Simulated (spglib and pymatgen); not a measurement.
Space group P-62m (No. 189); a = b = 7.4340 Å, c = 3.9815 Å, α = β = 90.00°, γ = 120.00°

```csv
atom,site,symmetry,x,y,z
Er,3g,m2m,0.4050,0.4050,0.5000
Sn,3f,m2m,0.0000,0.2600,0.0000
Pt,2c,-6..,0.3333,0.6667,0.0000
Pt,1b,-62m,0.0000,0.0000,0.5000
```

Q: Decompose the zone-centre vibrations into irreducible representations and say which are IR or Raman active.

A: Point group -6m2, 9 atoms in the primitive cell, 27 modes. Γ = 2A1' + 2A2' + 7E' + A1'' + 4A2'' + 2E''. Acoustic: E' + A2''. IR active: 6E' + 3A2''. Raman active: 2A1' + 6E' + 2E''. Silent: 2A2' + A1''. (Labels as in phonopy's character tables, standard setting.)

Structure: Materials Project mp-1079826, relaxed with DFT. Analysis: spglib and pymatgen, 0.01 Å.
